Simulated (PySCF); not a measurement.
Gas-phase reaction: C₂H₆ + 5 CF₂ → 3 CH₂CF₂ + CF₄

Method: PySCF energies (xtb for GFN2) plus ideal-gas RRHO corrections (1 bar). † marks an energy on the PBE0/def2-TZVP geometry and frequencies; other levels use their own. CCSD(T) freezes the core. 6-31G* has spherical d functions here. All species are closed-shell singlets. B3LYP is the form with VWN-RPA correlation. CCSD(T) isn't extrapolated to the basis-set limit; its ΔH°(298 K) is -932.7 kJ in def2-SVP and -905.3 kJ in def2-TZVPP. The harmonic model lacks anharmonicity and excited electronic states, which grow with temperature; levels with a mode under 35 cm⁻¹ are left out. Internal rotation in C₂H₆ is treated as a harmonic vibration of one conformer, which makes the entropy rough.

ΔH° and ΔS° at 298 K: B3LYP/6-31G* -958 kJ, -375 J/K; CCSD(T)/def2-SVP† -933 kJ, -376 J/K; GFN2-xTB -1318 kJ, -366 J/K; M06-2X/def2-TZVP† -966 kJ, -376 J/K.

With the heat capacities included, give log10 K (1 bar) at 500, 1200, 1400, 1800, 2500 K from B3LYP/6-31G*, CCSD(T)/def2-SVP†, GFN2-xTB, M06-2X/def2-TZVP†.


| T (K) | B3LYP/6-31G* | CCSD(T)/def2-SVP† | GFN2-xTB | M06-2X/def2-TZVP† |
|---|---|---|---|---|
| 500 | 80.5 | 77.8 | 118.6 | 81.3 |
| 1200 | 22.5 | 21.4 | 38.9 | 22.8 |
| 1400 | 16.7 | 15.7 | 30.9 | 16.9 |
| 1800 | 9.0 | 8.2 | 20.3 | 9.2 |
| 2500 | 1.6 | 1.0 | 10.0 | 1.7 |
